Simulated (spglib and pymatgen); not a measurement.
NdSiAg in P6₃/mmc

Space group P6₃/mmc (No. 194); a = b = 4.424 Å, c = 7.928 Å, α = β = 90.00°, γ = 120.00°

| atom | site | symmetry | x | y | z |
|---|---|---|---|---|---|
| Nd | 2a | -3m. | 0.0000 | 0.0000 | 0.0000 |
| Si | 2d | -6m2 | 0.6667 | 0.3333 | 0.2500 |
| Ag | 2c | -6m2 | 0.3333 | 0.6667 | 0.2500 |

Task: List all atoms of the conventional cell.

Result: 6 atoms, in fractional coordinates:

```csv
atom,x,y,z
Nd,0.0000,0.0000,0.0000
Nd,0.0000,0.0000,0.5000
Si,0.3333,0.6667,0.7500
Si,0.6667,0.3333,0.2500
Ag,0.3333,0.6667,0.2500
Ag,0.6667,0.3333,0.7500
```

The structure is the DFT-relaxed one (GGA, GGA+U or r2SCAN) of Materials Project entry mp-37949. By spglib and pymatgen, symprec 0.01 Å.
